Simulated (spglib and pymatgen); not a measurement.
Y(FeSi)2 in I4/mmm

Space group I4/mmm (No. 139); a = b = 3.9507 Å, c = 9.4356 Å, α = β = γ = 90.00°

| atom | site | symmetry | x | y | z |
|---|---|---|---|---|---|
| Y | 2a | 4/mmm | 0.0000 | 0.0000 | 0.0000 |
| Fe | 4d | -4m2 | 0.0000 | 0.5000 | 0.2500 |
| Si | 4e | 4mm | 0.0000 | 0.0000 | 0.3627 |

### Question
Do the factor-group analysis of the Γ-point phonons.

### Answer
Point group 4/mmm, 5 atoms in the primitive cell, 15 modes. Γ = A1g + B1g + 2Eg + 3A2u + 3Eu. Acoustic: A2u + Eu. IR active: 2A2u + 2Eu. Raman active: A1g + B1g + 2Eg. Silent: none. (Labels as in phonopy's character tables, standard setting.)

The structure is the DFT-relaxed one (GGA, GGA+U or r2SCAN) of Materials Project entry mp-5288. By spglib and pymatgen, symprec 0.01 Å.
